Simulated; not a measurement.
# 23Na NMR of paramagnetic Na5CoSO2

How far does Co shift the 23Na, 17O and 33S resonances of Na5CoSO2 at 320 K?

Calculated with an electronic-structure code; DFT, PBEsol+U, plane-wave PAW, default files (PAW set soft_2), collinear spin, scalar-relativistic.

### 1. The starting structure

It takes space group P4/mmm (No. 123, tetragonal). The conventional cell has a = 4.598 Å, b = 4.598 Å, c = 8.056 Å, α = 90.00°, β = 90.00°, γ = 90.00°. Nearest to Co lie 2 O at 1.76 Å. Nearest to S lie 12 Na at 3.04 to 3.25 Å. Na has 2 O at 2.32 Å and 2 Na at 3.04 Å and 2 S at 3.04 Å and 2 Co at 3.07 Å nearest. Na has 2 O at 2.32 Å and 2 S at 3.04 Å and 2 Na at 3.04 Å and 2 Co at 3.07 Å nearest. Nearest to Na lie 2 O at 2.27 Å and 8 Na at 3.04 Å and 4 S at 3.25 Å. Nearest to O lie 1 Co at 1.76 Å and 5 Na at 2.27 to 2.32 Å. Farther neighbours and most contacts between anions are not listed.

The cell is an entry of the Crystallography Open Database; it need not be the form that is stable at ambient conditions. The run's cell holds 18 atoms, a multiple of the primitive cell, so that one ion can be reversed against another. The atoms were relaxed beforehand at this level of theory at fixed cell, with all moments parallel.

### 2. Saturated spin state

With all Co moments parallel, the spin density at each nucleus is that of the fully magnetised paramagnet. A Hubbard U holds the open shell closer to the ion than the plain functional does, which changes how much spin reaches the ligands.

Input file input.yaml:

```yaml
crystal:
  lattice:
    - [9.1954, 0.0, 0.0]
    - [0.0, 4.5977, 0.0]
    - [0.0, 0.0, 8.0555]
  atoms:
    - { symbol: Co, position: [0.0, 0.0, 0.0], spin: 2.0 }
    - { symbol: Co, position: [0.5, 0.0, 0.0], spin: 2.0 }
    - { symbol: S, position: [0.25, 0.5, 0.5] }
    - { symbol: S, position: [0.75, 0.5, 0.5] }
    - { symbol: Na, position: [0.25, 0.0, 0.7470961994] }
    - { symbol: Na, position: [0.75, 0.0, 0.7470961994] }
    - { symbol: Na, position: [0.0, 0.5, 0.747096194] }
    - { symbol: Na, position: [0.5, 0.5, 0.747096194] }
    - { symbol: Na, position: [0.25, 0.0, 0.2529038006] }
    - { symbol: Na, position: [0.75, 0.0, 0.2529038006] }
    - { symbol: Na, position: [0.0, 0.5, 0.252903806] }
    - { symbol: Na, position: [0.5, 0.5, 0.252903806] }
    - { symbol: Na, position: [0.0, 0.0, 0.5] }
    - { symbol: Na, position: [0.5, 0.0, 0.5] }
    - { symbol: O, position: [0.0, 0.0, 0.7812368437] }
    - { symbol: O, position: [0.5, 0.0, 0.7812368437] }
    - { symbol: O, position: [0.0, 0.0, 0.2187631563] }
    - { symbol: O, position: [0.5, 0.0, 0.2187631563] }
magnetization:
  spin_polarized: true
kpoints:
  mp_grid: { grid: [3, 5, 3] }
scf:
  lower_state_search: "off"
  occupations: { method: fermi_dirac, width: 0.02 }
hamiltonian:
  xc: pbesol
  hubbard: [{ species: Co, l: d, u_eff: 3.3 }]
output:
  efg:
    contact_densities: true
    quadrupole_moments_barn: { Co: 0.42, S: -0.0694, Na: 0.104, O: -0.02558 }
  forces: false
  write_density: true
  write_potential: true
  elf: true
  volumetric_format: npy
```

Run with:

```console
$ dft run input.yaml --threads 4 --pin off --max-ram 16384MiB --backend cpu --events-out ev --progress --plain --runs-dir out
```

Numbers of over 12 decimals in the logs are rounded to 6 here.

What it wrote:

```text
[a pick of lines, long numbers rounded; other set-up, energy and force rows are left out]
Functional definition: PBEsol
Crystal: 18 atoms, lattice volume = 340.568 Å³
Basis set: ecut = 420 eV, 6667 PW (Γ)
Symmetry: 16 space group operations
Magnetic group: BNS 123.339 (UNI 999), of the structure as read, at distance tolerance 7.0e-5 Å
k-points: 12 of 45
Functional: x = pbesol(κ = 0.804, μ = 0.123457), c = pbesol(β = 0.046)
SCF iter   1: F=—  HF=-28969.932915 eV  |F-HF|=—  |Δ(HF+E_count)|=         —  Δρ=8.68e-2 (↑5.26e-2 ↓8.68e-2)  dr2=5.22e1  dr2_m=1.48e0  M=4.000 μB ∫|m|=4.464 μB  β_m=0.30  ethr=3.10e-3  ⟨swp⟩=6.1  Hψ=8332  notcnv=0  defer=25
preconditioner: auto → Resta (q_TF=auto, 2.406 Å⁻¹)  ε∞=4.2  [insulator: Δε(μ)=0.600 eV  Ē_g=9.030 eV  σ=0.020 eV  W_gap=1.00  n_scr=74 (ndim 8)  ℏωp=16.1 eV  f_vac=0.039  D(μ)=0.00/eV (n_scr^D=0)  ε∞_Penn≈4.2]
SCF iter   2: F=—  HF=-28965.150575 eV  |F-HF|=—  |Δ(HF+E_count)|=    4.78e0  Δρ=6.68e-2 (↑2.71e-2 ↓6.68e-2)  dr2=2.00e1  dr2_m=1.69e0  M=4.360 μB ∫|m|=5.424 μB  β_m=1.00  ethr=3.10e-3  ⟨swp⟩=3.0  Hψ=5117  notcnv=0  defer=308
preconditioner: auto → Kerker (q_TF=auto, 2.406 Å⁻¹)  [metal: Δε(μ)=0.005 eV  Ē_g=7.440 eV  σ=0.020 eV  W_gap=0.06  n_scr=74 (ndim 8)  ℏωp=15.1 eV  f_vac=0.047  D(μ)=7.19/eV (n_scr^D=42)]
SCF iter   3: F=—  HF=-28963.898803 eV  |F-HF|=—  |Δ(HF+E_count)|=    1.25e0  Δρ=2.12e-2 (↑1.71e-2 ↓2.12e-2)  dr2=3.16e0  dr2_m=1.54e-1  M=4.000 μB ∫|m|=4.993 μB  β_m=0.30  ethr=3.10e-3  ⟨swp⟩=2.7  Hψ=4872  notcnv=0  defer=309
SCF iter   4: F=—  HF=-28964.022776 eV  |F-HF|=—  |Δ(HF+E_count)|=   1.24e-1  Δρ=1.23e-2 (↑9.44e-3 ↓1.23e-2)  dr2=1.67e0  dr2_m=6.90e-2  M=4.000 μB ∫|m|=4.967 μB  β_m=1.00  ethr=1.98e-3  ⟨swp⟩=2.0  Hψ=2910  notcnv=0  defer=327
SCF iter   5: F=—  HF=-28964.104580 eV  |F-HF|=—  |Δ(HF+E_count)|=   8.18e-2  Δρ=4.41e-3 (↑4.14e-3 ↓4.41e-3)  dr2=6.84e-1  dr2_m=5.48e-4  M=4.000 μB ∫|m|=4.969 μB  β_m=1.00  ethr=1.04e-3  ⟨swp⟩=3.0  Hψ=4227  notcnv=0  defer=330
SCF iter   6: F=—  HF=-28964.153253 eV  |F-HF|=—  |Δ(HF+E_count)|=   4.87e-2  Δρ=4.80e-3 (↑3.55e-3 ↓4.80e-3)  dr2=3.12e-1  dr2_m=3.56e-3  M=4.000 μB ∫|m|=4.912 μB  β_m=0.30  ethr=4.27e-4  ⟨swp⟩=2.6  Hψ=4041  notcnv=0  defer=331
SCF iter   7: F=—  HF=-28964.182065 eV  |F-HF|=—  |Δ(HF+E_count)|=   2.88e-2  Δρ=3.37e-3 (↑2.73e-3 ↓3.37e-3)  dr2=1.62e-1  dr2_m=1.95e-3  M=4.000 μB ∫|m|=4.888 μB  β_m=0.30  ethr=1.95e-4  ⟨swp⟩=2.5  Hψ=2553  notcnv=0  defer=331
SCF iter   8: F=—  HF=-28964.213191 eV  |F-HF|=—  |Δ(HF+E_count)|=   3.11e-2  Δρ=3.69e-3 (↑3.69e-3 ↓3.58e-3)  dr2=1.40e-1  dr2_m=5.07e-4  M=4.000 μB ∫|m|=4.887 μB  β_m=1.00  ethr=1.01e-4  ⟨swp⟩=2.8  Hψ=4410  notcnv=0  defer=331
SCF iter   9: F=—  HF=-28964.221250 eV  |F-HF|=—  |Δ(HF+E_count)|=   8.06e-3  Δρ=1.39e-3 (↑1.39e-3 ↓1.28e-3)  dr2=2.77e-2  dr2_m=8.00e-4  M=4.000 μB ∫|m|=4.857 μB  β_m=0.30  ethr=8.74e-5  ⟨swp⟩=2.4  Hψ=3093  notcnv=0  defer=330
SCF iter  10: F=—  HF=-28964.227830 eV  |F-HF|=—  |Δ(HF+E_count)|=   6.58e-3  Δρ=9.54e-4 (↑7.31e-4 ↓9.54e-4)  dr2=6.33e-3  dr2_m=6.83e-4  M=4.000 μB ∫|m|=4.842 μB  β_m=0.30  ethr=1.73e-5  ⟨swp⟩=2.5  Hψ=3927  notcnv=0  defer=329
[...]
SCF iter  12: F=—  HF=-28964.240568 eV  |F-HF|=—  |Δ(HF+E_count)|=   3.99e-3  Δρ=5.82e-4 (↑3.57e-4 ↓5.82e-4)  dr2=1.50e-3  dr2_m=4.10e-4  M=4.000 μB ∫|m|=4.826 μB  β_m=0.30  ethr=2.71e-6  ⟨swp⟩=2.0  Hψ=4143  notcnv=0  defer=329
SCF iter  13: F=—  HF=-28964.242474 eV  |F-HF|=—  |Δ(HF+E_count)|=   1.91e-3  Δρ=4.66e-4 (↑3.04e-4 ↓4.66e-4)  dr2=4.79e-4  dr2_m=3.05e-4  M=4.000 μB ∫|m|=4.818 μB  β_m=0.30  ethr=9.38e-7  ⟨swp⟩=2.0  Hψ=3353  notcnv=0  defer=329
SCF iter  14: F=—  HF=-28964.243541 eV  |F-HF|=—  |Δ(HF+E_count)|=   1.07e-3  Δρ=4.07e-4 (↑2.48e-4 ↓4.07e-4)  dr2=3.08e-4  dr2_m=2.60e-4  M=4.000 μB ∫|m|=4.812 μB  β_m=0.30  ethr=2.99e-7  ⟨swp⟩=2.0  Hψ=3282  notcnv=0  defer=329
SCF iter  15: F=—  HF=-28964.244335 eV  |F-HF|=—  |Δ(HF+E_count)|=   7.94e-4  Δρ=2.84e-4 (↑2.84e-4 ↓2.46e-4)  dr2=6.59e-5  dr2_m=2.05e-4  M=4.000 μB ∫|m|=4.807 μB  β_m=0.30  ethr=1.93e-7  ⟨swp⟩=2.0  Hψ=3991  notcnv=0  defer=329
SCF iter  16: F=—  HF=-28964.245056 eV  |F-HF|=—  |Δ(HF+E_count)|=   7.21e-4  Δρ=2.45e-4 (↑2.19e-4 ↓2.45e-4)  dr2=4.47e-5  dr2_m=1.62e-4  M=4.000 μB ∫|m|=4.802 μB  β_m=0.60  ethr=4.12e-8  ⟨swp⟩=1.9  Hψ=2655  notcnv=0  defer=329
preconditioner: auto → Resta (q_TF=auto, 2.406 Å⁻¹)  ε∞=2.5  [insulator: Δε(μ)=1.420 eV  Ē_g=18.535 eV  σ=0.020 eV  W_gap=1.00  n_scr=74 (ndim 8)  ℏωp=22.4 eV  f_vac=0.141  D(μ)=0.00/eV (n_scr^D=0)  ε∞_Penn≈2.5]
SCF iter  17: F=—  HF=-28964.245686 eV  |F-HF|=—  |Δ(HF+E_count)|=   6.31e-4  Δρ=2.95e-4 (↑2.95e-4 ↓1.58e-4)  dr2=4.66e-4  dr2_m=2.17e-5  M=4.000 μB ∫|m|=4.788 μB  β_m=0.52  ethr=2.80e-8  ⟨swp⟩=2.9  Hψ=4394  notcnv=0  defer=329
SCF iter  18: F=—  HF=-28964.245640 eV  |F-HF|=—  |Δ(HF+E_count)|=   4.63e-5  Δρ=1.34e-4 (↑4.12e-5 ↓1.34e-4)  dr2=3.00e-5  dr2_m=2.03e-5  M=4.000 μB ∫|m|=4.783 μB  β_m=0.69  ethr=2.80e-8  ⟨swp⟩=2.5  Hψ=4270  notcnv=0  defer=329
SCF iter  19: F=—  HF=-28964.245663 eV  |F-HF|=—  |Δ(HF+E_count)|=   2.29e-5  Δρ=6.31e-5 (↑3.41e-5 ↓6.31e-5)  dr2=2.10e-5  dr2_m=1.67e-6  M=4.000 μB ∫|m|=4.779 μB  β_m=0.64  ethr=1.88e-8  ⟨swp⟩=2.1  Hψ=3026  notcnv=0  defer=326
[...]
Free energy (F): -28964.245661 eV
Fermi energy:    4.513996 eV
--- PAW observables at the nuclei: V_zz in 10²¹ V/m², potentials from the cell's mean, atoms counted from 1 ---
  atom   1  Co V_zz =   +10.838161   η = 0.0014   by run symmetry: allowed   C_q = +110.0675 MHz
            electrostatic potential = -3378.699962 V   contact ρ = 114445.809972 e/Å³   contact ρ_s (e/Å³): all electrons -2.471601, valence +2.473567
  atom   2  Co V_zz =   +10.838161   η = 0.0014   by run symmetry: allowed   C_q = +110.0675 MHz
            electrostatic potential = -3378.699962 V   contact ρ = 114445.809972 e/Å³   contact ρ_s (e/Å³): all electrons -2.471601, valence +2.473567
  atom   3  S  V_zz =    -0.014780   η = 0.9057   by run symmetry: allowed   C_q = +0.0248 MHz
            electrostatic potential = -1629.915356 V   contact ρ = 19698.624970 e/Å³   contact ρ_s (e/Å³): all electrons +0.029248, valence +0.027964
  atom   4  S  V_zz =    -0.014780   η = 0.9057   by run symmetry: allowed   C_q = +0.0248 MHz
            electrostatic potential = -1629.915356 V   contact ρ = 19698.624970 e/Å³   contact ρ_s (e/Å³): all electrons +0.029248, valence +0.027964
  atom   5  Na V_zz =    -2.296132   η = 0.1039   by run symmetry: allowed   C_q = -5.7741 MHz
            electrostatic potential = -975.342493 V   contact ρ = 5876.703945 e/Å³   contact ρ_s (e/Å³): all electrons -0.047702, valence -0.046168
  atom   6  Na V_zz =    -2.296132   η = 0.1039   by run symmetry: allowed   C_q = -5.7741 MHz
            electrostatic potential = -975.342493 V   contact ρ = 5876.703945 e/Å³   contact ρ_s (e/Å³): all electrons -0.047702, valence -0.046168
  atom   7  Na V_zz =    -2.295704   η = 0.1048   by run symmetry: allowed   C_q = -5.7730 MHz
            electrostatic potential = -975.342993 V   contact ρ = 5876.704161 e/Å³   contact ρ_s (e/Å³): all electrons -0.047881, valence -0.046345
  atom   8  Na V_zz =    -2.295704   η = 0.1048   by run symmetry: allowed   C_q = -5.7730 MHz
            electrostatic potential = -975.342993 V   contact ρ = 5876.704161 e/Å³   contact ρ_s (e/Å³): all electrons -0.047881, valence -0.046345
  atom   9  Na V_zz =    -2.296132   η = 0.1039   by run symmetry: allowed   C_q = -5.7741 MHz
            electrostatic potential = -975.342493 V   contact ρ = 5876.703945 e/Å³   contact ρ_s (e/Å³): all electrons -0.047702, valence -0.046168
  atom  10  Na V_zz =    -2.296132   η = 0.1039   by run symmetry: allowed   C_q = -5.7741 MHz
            electrostatic potential = -975.342493 V   contact ρ = 5876.703945 e/Å³   contact ρ_s (e/Å³): all electrons -0.047702, valence -0.046168
  atom  11  Na V_zz =    -2.295704   η = 0.1048   by run symmetry: allowed   C_q = -5.7730 MHz
            electrostatic potential = -975.342993 V   contact ρ = 5876.704161 e/Å³   contact ρ_s (e/Å³): all electrons -0.047881, valence -0.046345
  atom  12  Na V_zz =    -2.295704   η = 0.1048   by run symmetry: allowed   C_q = -5.7730 MHz
            electrostatic potential = -975.342993 V   contact ρ = 5876.704161 e/Å³   contact ρ_s (e/Å³): all electrons -0.047881, valence -0.046345
  atom  13  Na V_zz =    -2.499813   η = 0.0004   by run symmetry: allowed   C_q = -6.2863 MHz
            electrostatic potential = -975.091095 V   contact ρ = 5876.576087 e/Å³   contact ρ_s (e/Å³): all electrons -0.009673, valence -0.009553
  atom  14  Na V_zz =    -2.499813   η = 0.0004   by run symmetry: allowed   C_q = -6.2863 MHz
            electrostatic potential = -975.091095 V   contact ρ = 5876.576087 e/Å³   contact ρ_s (e/Å³): all electrons -0.009673, valence -0.009553
  atom  15  O  V_zz =    +1.571033   η = 0.0031   by run symmetry: allowed   C_q = -0.9717 MHz
            electrostatic potential = -618.079096 V   contact ρ = 2143.320182 e/Å³   contact ρ_s (e/Å³): all electrons -0.087423, valence +0.093422
  atom  16  O  V_zz =    +1.571033   η = 0.0031   by run symmetry: allowed   C_q = -0.9717 MHz
            electrostatic potential = -618.079096 V   contact ρ = 2143.320182 e/Å³   contact ρ_s (e/Å³): all electrons -0.087423, valence +0.093422
  atom  17  O  V_zz =    +1.571033   η = 0.0031   by run symmetry: allowed   C_q = -0.9717 MHz
            electrostatic potential = -618.079096 V   contact ρ = 2143.320182 e/Å³   contact ρ_s (e/Å³): all electrons -0.087423, valence +0.093422
  atom  18  O  V_zz =    +1.571033   η = 0.0031   by run symmetry: allowed   C_q = -0.9717 MHz
            electrostatic potential = -618.079096 V   contact ρ = 2143.320182 e/Å³   contact ρ_s (e/Å³): all electrons -0.087423, valence +0.093422
--- Band table (eV; the first three rows and the last of 24) ---
  k-point 0 ↑: bands = ["-90.8314", "-90.8314", "-55.6731", "-55.6731", "-53.5289", "-53.5289", "-53.5282", "-53.5282", "-47.2883", "-47.2880", "-47.0465", "-47.0464", "-47.0424", "-47.0423", "-47.0418", "-47.0417", "-47.0378", "-47.0374", "-19.4275", "-19.4226", "-19.4225", "-19.4210", "-19.3824", "-19.3627", "-19.1828", "-19.1825", "-19.1809", "-19.1804", "-19.1801", "-19.1722", "-19.1711", "-19.1699", "-19.1694",  [...]
  k-point 1 ↑: bands = ["-90.8315", "-90.8314", "-55.6731", "-55.6731", "-53.5289", "-53.5289", "-53.5282", "-53.5282", "-47.2883", "-47.2880", "-47.0466", "-47.0463", "-47.0425", "-47.0422", "-47.0419", "-47.0416", "-47.0377", "-47.0375", "-19.4274", "-19.4226", "-19.4225", "-19.4210", "-19.3834", "-19.3631", "-19.1830", "-19.1827", "-19.1802", "-19.1799", "-19.1773", "-19.1719", "-19.1713", "-19.1696", "-19.1690",  [...]
  k-point 2 ↑: bands = ["-90.8314", "-90.8314", "-55.6731", "-55.6731", "-53.5289", "-53.5289", "-53.5282", "-53.5282", "-47.2882", "-47.2880", "-47.0457", "-47.0456", "-47.0424", "-47.0423", "-47.0418", "-47.0418", "-47.0386", "-47.0383", "-19.4270", "-19.4245", "-19.4231", "-19.4220", "-19.3933", "-19.3693", "-19.1968", "-19.1949", "-19.1798", "-19.1793", "-19.1780", "-19.1767", "-19.1766", "-19.1650", "-19.1601",  [...]
  k-point 11 ↓: bands = ["-88.5617", "-88.5617", "-52.7774", "-52.7774", "-51.6721", "-51.6721", "-51.6718", "-51.6718", "-47.2877", "-47.2876", "-47.0445", "-47.0443", "-47.0439", "-47.0437", "-47.0425", "-47.0423", "-47.0420", "-47.0418", "-19.4260", "-19.4255", "-19.4243", "-19.4219", "-19.4028", "-19.3874", "-19.2091", "-19.2071", "-19.1941", "-19.1928", "-19.1762", "-19.1695", "-19.1684", "-19.1656", "-19.1634", [...]
Occupation matrices written to <dir>
[key lines of the parts left out:]
SCF converged after 21 iterations
Magnetization: 4.0000 μB (82.0000 up, 78.0000 down)
```

It took 75 s on 4 threads of AMD EPYC 7571, shared host; peak memory 1.5 GiB.

The cell holds 4.00 μB on 2 Co, so S = 1.00. The contact field is B = (2μ₀/3) μB ρ_s, 7.769 T for 1 e/Å³, and A_iso = γB/(2πS) sums over all ions. The valence part leaves out the polarisation of the shells that the files keep in the core (H has none; for Li and Na most or all inner electrons count as valence):

```csv
site,atom,atoms in cell,links to Co,field (T),valence part (T),A_iso (MHz)
Na(1),5,8,2 Co through links of 97° (2),-0.371,-0.359,-4.18
Na(2),13,2,2 Co through links of 180° (2),-0.0752,-0.0742,-0.847
O,15,4,bonded to 1 Co at 1.76 Å,-0.679,0.726,3.92
S,3,2,no Co within 3.2 Å,0.227,0.217,0.743
```

Spin density in the ac plane at fractional y = 0.000, with atoms of Co and Na and O within 0.2 Å of it.

Values in e/Å³, 12 rows by 16 columns, each cell a mean:
```
1.7 0.1 0.0 0.0 0.0 0.0 0.0 0.9 1.7 0.1 0.0 0.0 0.0 0.0 0.0 0.9
0.0 0.0 0.0 0.0 0.0 0.0 0.0 0.0 0.0 0.0 0.0 0.0 0.0 0.0 0.0 0.0
0.1 0.0 0.0 0.0 0.0 0.0 0.0 0.1 0.1 0.0 0.0 0.0 0.0 0.0 0.0 0.1
0.0 0.0 0.0 0.0 0.0 0.0 0.0 0.0 0.0 0.0 0.0 0.0 0.0 0.0 0.0 0.0
0.0 0.0 0.0 0.0 0.0 0.0 0.0 0.0 0.0 0.0 0.0 0.0 0.0 0.0 0.0 0.0
0.0 0.0 0.0 0.0 0.0 0.0 0.0 0.0 0.0 0.0 0.0 0.0 0.0 0.0 0.0 0.0
0.0 0.0 0.0 0.0 0.0 0.0 0.0 0.0 0.0 0.0 0.0 0.0 0.0 0.0 0.0 0.0
0.0 0.0 0.0 0.0 0.0 0.0 0.0 0.0 0.0 0.0 0.0 0.0 0.0 0.0 0.0 0.0
0.0 0.0 0.0 0.0 0.0 0.0 0.0 0.0 0.0 0.0 0.0 0.0 0.0 0.0 0.0 0.0
0.1 0.0 0.0 0.0 0.0 0.0 0.0 0.1 0.1 0.0 0.0 0.0 0.0 0.0 0.0 0.1
0.1 0.0 0.0 0.0 0.0 0.0 0.0 0.1 0.1 0.0 0.0 0.0 0.0 0.0 0.0 0.1
3.0 0.1 0.0 0.0 0.0 0.0 0.0 1.4 3.0 0.1 0.0 0.0 0.0 0.0 0.0 1.4
```
Columns run along a (9.2 Å), rows up along c (8.1 Å). Atoms in or near the plane, at fractional coordinates: Co at (0.00, 0.00), Co at (0.50, 0.00), Na at (0.25, 0.75), Na at (0.75, 0.75), Na at (0.25, 0.25), Na at (0.75, 0.25), Na at (0.00, 0.50), Na at (0.50, 0.50), O at (0.00, 0.78), O at (0.50, 0.78), O at (0.00, 0.22), O at (0.50, 0.22).

(Part 1 of 2 ends here.)

[Logs are printed without paths, hosts, clocks, repeated set-up lines and the standing remarks that a program may print on its own settings, such as how far it seeks lower states.]

[Hosts, paths, dates, database ids (printed as entryN), source tags and the programs' standing remarks are cut or masked in the printed files.]
